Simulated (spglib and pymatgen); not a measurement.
```cif
data_Ni2S8V4
_chemical_formula_sum 'V4 Ni2 S8'
_space_group_name_H-M_alt 'C2/m'
_space_group_IT_number 12
_space_group_name_Hall '-C 2y'
_cell_length_a 12.14069
_cell_length_b 3.23258
_cell_length_c 5.84407
_cell_angle_alpha 90.000
_cell_angle_beta 116.002
_cell_angle_gamma 90.000
loop_
_atom_site_label
_atom_site_type_symbol
_atom_site_symmetry_multiplicity
_atom_site_Wyckoff_symbol
_atom_site_fract_x
_atom_site_fract_y
_atom_site_fract_z
_atom_site_occupancy
V1 V 4 i 0.25819 0.00000 0.31055 1
Ni1 Ni 2 a 0.00000 0.00000 0.00000 1
S1 S 4 i 0.10831 0.00000 0.44771 1
S2 S 4 i 0.36256 0.00000 0.01854 1
```

**Question.** Do the factor-group analysis of the Γ-point phonons.

**Answer.** Point group 2/m, 7 atoms in the primitive cell, 21 modes. Γ = 6Ag + 3Bg + 4Au + 8Bu. Acoustic: Au + 2Bu. IR active: 3Au + 6Bu. Raman active: 6Ag + 3Bg. Silent: none. (Labels as in phonopy's character tables, standard setting.)

**Question.** Which tensor components does the point group allow?

**Answer.** 
```
Item                                                                                                        Result
------------------------  ----------------------------------------------------------------------------------------
Point group                                                                                                    2/m
Centre of inversion                                                                                            yes
Chiral (Sohncke) group                                                                                          no
Spontaneous polarisation                                                                                 forbidden
Dielectric tensor                                                       4 independent; non-zero ε11, ε22, ε33, ε13
Piezoelectric tensor                                                                                      all zero
Elastic tensor            13 independent; non-zero C11, C12, C13, C15, C22, C23, C25, C33, C35, C44, C46, C55, C66
```

(Cartesian frame: b along y, a along x; Voigt indices.)

Structure: Materials Project mp-4909, relaxed with DFT. (spglib and pymatgen; tolerance 0.01 Å.)
